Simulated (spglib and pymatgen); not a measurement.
Space group Fd-3m, origin choice 1 (No. 227); a = b = c = 10.8444 Å, α = β = γ = 90.00°

| atom | site | symmetry | x | y | z |
|---|---|---|---|---|---|
| Al | 16d | .-3m | 0.6250 | 0.6250 | 0.6250 |
| Cd | 8a | -43m | 0.0000 | 0.0000 | 0.0000 |
| Se | 32e | .3m | 0.3887 | 0.3887 | 0.3887 |

How many optical modes are there at Γ, of which symmetry, and which show in IR and Raman spectra?

Point group m-3m, 14 atoms in the primitive cell, 42 modes. Γ = A1g + Eg + T1g + 3T2g + 2A2u + 2Eu + 5T1u + 2T2u. Acoustic: T1u. IR active: 4T1u. Raman active: A1g + Eg + 3T2g. Silent: T1g + 2A2u + 2Eu + 2T2u. (Labels as in phonopy's character tables, standard setting.)

Structure: Materials Project mp-3807, relaxed with DFT. Analysis: spglib and pymatgen, 0.01 Å.
